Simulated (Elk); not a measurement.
Elk run on BAs (R3m, 2 atoms in the cell): self-consistent single point.

Method of the run: PBE, all-electron FP-LAPW, Elk's shipped species files, APW+lo basis with extra local orbitals run with Elk 10.2.4.

```yaml
crystal:
  lattice:
    - [0.00000, 2.38283, 2.38283]
    - [2.38283, 0.00000, 2.38283]
    - [2.38283, 2.38283, 0.00000]
  atoms:
    - { symbol: B, position: [0.00606, 0.00606, 0.00606] }
    - { symbol: As, position: [0.25000, 0.25000, 0.25000] }
```

Reference input (self-consistent single point, DFT, PBE, all-electron FP-LAPW, Elk's shipped species files, APW+lo basis with extra local orbitals): xctype = 20; rgkmax = 7.5; swidth = 0.000734986 Ha; ngridk = 4 4 4; gmaxvr = 14 1/bohr; nxlo = 2; lorbcnd = true; lmaxi = 3; maxscl = 100. This run's input differs from it in these lines:

```diff
@@ -45,3 +45,3 @@
 ngridk
-  4 4 4
+  6 6 6
```

Output (repeated stretches shortened):

```
│ Self-consistent loop started │
│ Loop number : 1 │
 total energy                :     -2287.42458102
│ Loop number : 2 │
 total energy                :     -2287.47312806
RMS change in Kohn-Sham potential (target) :    3.798983561     (  0.1000000000E-05)
Absolute change in total energy (target)   :   0.4854703354E-01 (  0.1000000000E-03)
│ Loop number : 3 │
 total energy                :     -2287.06277903
RMS change in Kohn-Sham potential (target) :    3.362017240     (  0.1000000000E-05)
Absolute change in total energy (target)   :   0.3982122708     (  0.1000000000E-03)
│ Loop number : 4 │
   [... lines left out ...]
Absolute change in total energy (target)   :   0.4891569060E-03 (  0.1000000000E-03)
│ Loop number : 13 │
 total energy                :     -2286.04065717
RMS change in Kohn-Sham potential (target) :   0.2337477769E-05 (  0.1000000000E-05)
Absolute change in total energy (target)   :   0.1198264295E-03 (  0.1000000000E-03)
│ Loop number : 14 │
 total energy                :     -2286.04065635
RMS change in Kohn-Sham potential (target) :   0.3899540166E-06 (  0.1000000000E-05)
Absolute change in total energy (target)   :   0.3077494057E-04 (  0.1000000000E-03)
Convergence targets achieved

│ Loop number : 15 │

Energies :
 Fermi                       :     0.322841146265
 total energy                :     -2286.04065406

Density of states at Fermi energy :   0.1362191910E-06
 (states/Hartree/unit cell)

Estimated indirect band gap :   0.3890295796E-01
 from k-point      1 to k-point     19
Estimated direct band gap   :   0.1068496554
 at k-point      1

Charges :
 core                        :    20.00000000
 valence                     :    18.00000000
 interstitial                :    3.524347946
 muffin-tins (core leakage)
  species :    1 (B)
   atom    1                 :    3.525203349     (  0.2529434071E-03)
  species :    2 (As)
   atom    1                 :    30.95044871     (  0.6796068989E-03)
 total in muffin-tins        :    34.47565205
 total calculated charge     :    37.99012672
 total charge                :    38.00000000
 error                       :   0.9873282159E-02

│ Self-consistent loop stopped │
```

The run converged in 15 iterations. The count includes the last loop, which Elk runs after its targets are met. Against the reference run the free energy goes down by 80.6 meV/atom and the gap on the mesh goes from 1.117 to 1.059 eV.

The starting cell has typed, rounded lattice constants, without a prior relaxation at this level. Its lattice was rescaled by up to half a per cent. One atom was moved a little off its site on purpose. Values depend on the basis (sphere radii, cutoffs, local orbitals), which need not be converged. Another mesh or the band path of this cell gives a smaller gap, so this value is not converged in the mesh.
